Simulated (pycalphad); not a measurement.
All values are pycalphad results on the COST 507 light-alloy database (1999) (1 atm), not direct measurements. These are 1990s assessments: newer ones move some temperatures and phases. Kinetics are ignored, which matters at the lower temperatures.

Molar enthalpy of Cu-1.6Ni (at.%) in equilibrium (SER reference):

```csv
T (K),H (kJ/mol),phases
1950,61.52,liquid
1875,59.15,liquid
1800,56.78,liquid
1725,54.42,liquid
1650,52.05,liquid
1575,49.69,liquid
1500,47.32,liquid
1425,44.96,liquid
1400,44.18,liquid
1375,43.39,liquid
1350,29.23,fcc
1325,28.48,fcc
1275,27.00,fcc
1200,24.79,fcc
1125,22.59,fcc
1050,20.42,fcc
975,18.27,fcc
900,16.15,fcc
825,14.05,fcc
750,11.97,fcc
675,9.92,fcc
600,7.90,fcc
525,5.91,fcc
```

Cooling from 1375 K to 1350 K, across the freezing range, releases 14.2 kJ/mol, or 223 J/g. The slope is 31 J/(mol K) in the liquid and 30 J/(mol K) just below the solidus, where it includes any heat of precipitation. Liquidus 1368 K, solidus 1364 K. Changes were sought between steps of 25 K, so a narrower field can be missed.
